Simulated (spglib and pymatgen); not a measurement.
```cif
data_Cs4Fe8Se12
_chemical_formula_sum 'Cs4 Fe8 Se12'
_space_group_name_H-M_alt 'Cmcm'
_space_group_IT_number 63
_space_group_name_Hall '-C 2c 2'
_cell_length_a 9.62891
_cell_length_b 12.27817
_cell_length_c 6.08572
_cell_angle_alpha 90.000
_cell_angle_beta 90.000
_cell_angle_gamma 90.000
loop_
_space_group_symop_operation_xyz
  'x, y, z'
  '-x, -y, -z'
  '-x, -y, z+1/2'
  'x, y, -z+1/2'
  'x, -y, -z'
  '-x, y, z'
  '-x, y, -z+1/2'
  'x, -y, z+1/2'
  'x+1/2, y+1/2, z'
  '-x+1/2, -y+1/2, -z'
  '-x+1/2, -y+1/2, z+1/2'
  'x+1/2, y+1/2, -z+1/2'
  'x+1/2, -y+1/2, -z'
  '-x+1/2, y+1/2, z'
  '-x+1/2, y+1/2, -z+1/2'
  'x+1/2, -y+1/2, z+1/2'
loop_
_atom_site_label
_atom_site_type_symbol
_atom_site_symmetry_multiplicity
_atom_site_Wyckoff_symbol
_atom_site_fract_x
_atom_site_fract_y
_atom_site_fract_z
_atom_site_occupancy
Cs1 Cs 4 c 0.00000 0.33800 0.25000 1
Fe1 Fe 8 e 0.13639 0.00000 0.00000 1
Se1 Se 4 c 0.00000 0.12190 0.75000 1
Se2 Se 8 g 0.26728 0.10917 0.25000 1
```

### Question
How many optical modes are there at Γ, of which symmetry, and which show in IR and Raman spectra?

### Answer
Point group mmm, 12 atoms in the primitive cell, 36 modes. Γ = 5Ag + 6B1g + 3B2g + 4B3g + 2Au + 5B1u + 6B2u + 5B3u. Acoustic: B1u + B2u + B3u. IR active: 4B1u + 5B2u + 4B3u. Raman active: 5Ag + 6B1g + 3B2g + 4B3g. Silent: 2Au. (Labels as in phonopy's character tables, standard setting.)

Structure: Materials Project mp-662563, relaxed with DFT. (spglib and pymatgen; tolerance 0.01 Å.)
